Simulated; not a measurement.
Computed results, one entry a study.

```xyz
4
Lattice="2.599 0.000 0.000 -1.299 2.251 0.000 0.000 0.000 29.700" Properties=species:S:1:pos:R:3 subject="From PBE to G0W0: CF (chair monolayer)" method="DFT, PBE, plane waves, PAW; PAW set soft_1 (and 1 further level or step)" program="unnamed code" settings_of_one_run="cutoff 420 eV, 9×9×1 k-mesh, smearing width 0.02 eV, PAW set soft 1" cost="2 runs, 7.4 s in all on 8 threads of Arm Neoverse V1, shared host (the runs of this entry)" notes="The program’s warnings: xc potential rough in thin density. The structure was relaxed with PBE-D3(BJ). The mesh in the plane is coarse for a sheet; gap and any exciton binding can still move on denser ones." pbe_gap="3.20 eV, direct" g0w0_gap_on_the_mesh="6.74 eV, from k = Γ to k = Γ" gw_settings="6×6×1 mesh, 160 empty bands, screening to 55 eV, PAW set soft_1 files" known_limits="not at the basis limit; coarse mesh for a sheet"
C     0.000    1.500   15.096
C     1.299    0.750   14.604
F     0.000    1.500   16.468
F     1.299    0.750   13.232
```

```xyz
8
Lattice="2.566 0.000 0.000 -1.283 2.223 0.000 0.000 0.000 39.900" Properties=species:S:1:pos:R:3 subject="CH/CF (heterobilayer): band gap by G0W0 on PBE" method="G0W0 on PBE, plane waves, PAW; PAW set soft_1 (and 1 further level or step)" program="unnamed code" settings_of_one_run="cutoff 420 eV, 6×6×1 k-mesh, PAW set soft 1, empty bands 210, screening cutoff 55 eV, screening contour deformation, QP bands (v2, c2), start mismatch 0.0276" cost="2 runs, 27 s in all on 8 threads of Arm Neoverse V1, shared host (the runs of this entry)" notes="Values taken over the cell’s volume include its vacuum. The structure was relaxed with PBE-D3(BJ). Limits: coarse mesh for a sheet. The mesh in the plane is coarse for a sheet; gap and any exciton binding can still move on denser ones." pbe_gap="0.29 eV, direct" g0w0_gap_on_the_mesh="2.95 eV, from k = Γ to k = Γ" gw_settings="6×6×1 mesh, 210 empty bands, screening to 55 eV, PAW set soft_1 files" known_limits="not at the basis limit; coarse mesh for a sheet"
C     0.000    1.482   17.344
C     1.283    0.741   16.888
H     0.000    1.482   18.451
H     1.283    0.741   15.780
C     0.000    1.482   22.748
C     1.283    0.741   22.255
F     0.000    1.482   24.120
F     1.283    0.741   20.882
```

[Paths, hosts, dates, memory and timing lines, banners, echoed tables and standing remarks are left out of the program output.]

[Logs are printed without paths, hosts, clocks, repeated set-up lines and the standing remarks that a program may print on its own settings, such as how far it seeks lower states.]

[Runs of the session that timed out or met a known fault of the program may be left out.]

[Cells called generated may have been cut or substituted from an entry of the Crystallography Open Database or the Materials Project.]

[Hosts, paths, dates, database ids (printed as entryN), source tags and the programs' standing remarks are cut or masked in the printed files.]
